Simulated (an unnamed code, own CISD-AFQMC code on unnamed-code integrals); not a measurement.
CHNS, SMILES `N=C=S` (charge 0, multiplicity 1).

Cartesian coordinates (Å):
SMILES: C(=N)=S
```xyz
4

N     -0.7750    -0.3091    -0.0105
C      0.4005    -0.0691    -0.0022
S      1.9599     0.0938     0.0037
H     -1.5855     0.2844     0.0090
```
Charge 0, multiplicity 1.

Frozen-core energies in cc-pVDZ from the unnamed code at a geometry from B3LYP-D3(BJ)/def2-TZVP; the HF reference has <S^2> = 0.00 and the T1 diagnostic is 0.020.

```tsv
level	energy (Ha)
HF	-490.42000
MP2	-490.83864
CCSD	-490.85113
```

### Question
Estimate the energies of CCSD(T), CCSDT, phaseless AFQMC, CISD trial (own CISD-AFQMC code on the unnamed code integrals; ±0.40 mHa) and CCSDT(Q), and give each level's difference from CCSDT(Q).

### Answer

| level | energy (Ha) | difference from CCSDT(Q) (mHa) |
|---|---|---|
| MP2 | -490.83864 | 35.39 |
| CCSD | -490.85113 | 22.90 |
| CCSD(T) | -490.87148 | 2.54 |
| CCSDT | -490.87213 | 1.90 |
| phaseless AFQMC, CISD trial (own CISD-AFQMC code on the unnamed code integrals; ±0.40 mHa) | -490.87336 | 0.67 |
| CCSDT(Q) | -490.87403 | 0.00 |
